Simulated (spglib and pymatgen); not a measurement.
## Ba2Ca(PdO2)3 in Fmmm

Space group Fmmm (No. 69); a = 8.900 Å, b = 11.605 Å, c = 15.236 Å, α = 90.00°, β = 90.00°, γ = 90.00°

```json
[
 {"atom": "Ba", "site": "8f", "symmetry": "222", "x": "0.2500", "y": "0.2500", "z": "0.2500"},
 {"atom": "Ba", "site": "8h", "symmetry": "m2m", "x": "0.0000", "y": "0.2330", "z": "0.0000"},
 {"atom": "Ca", "site": "8i", "symmetry": "mm2", "x": "0.0000", "y": "0.0000", "z": "0.3294"},
 {"atom": "Pd", "site": "16n", "symmetry": ".m.", "x": "0.1583", "y": "0.0000", "z": "0.1518"},
 {"atom": "Pd", "site": "8g", "symmetry": "2mm", "x": "0.3253", "y": "0.0000", "z": "0.0000"},
 {"atom": "O", "site": "32p", "symmetry": "1", "x": "0.3127", "y": "0.1169", "z": "0.1016"},
 {"atom": "O", "site": "16m", "symmetry": "m..", "x": "0.0000", "y": "0.1174", "z": "0.1953"}
]
```

**Question.** Decompose the zone-centre vibrations into irreducible representations and say which are IR or Raman active.

**Answer.** Point group mmm, 24 atoms in the primitive cell, 72 modes. Γ = 10Ag + 8B1g + 9B2g + 9B3g + 5Au + 11B1u + 10B2u + 10B3u. Acoustic: B1u + B2u + B3u. IR active: 10B1u + 9B2u + 9B3u. Raman active: 10Ag + 8B1g + 9B2g + 9B3g. Silent: 5Au. (Labels as in phonopy's character tables, standard setting.)

Structure: Materials Project mp-17380, relaxed with DFT. Worked out with spglib and pymatgen to 0.01 Å.
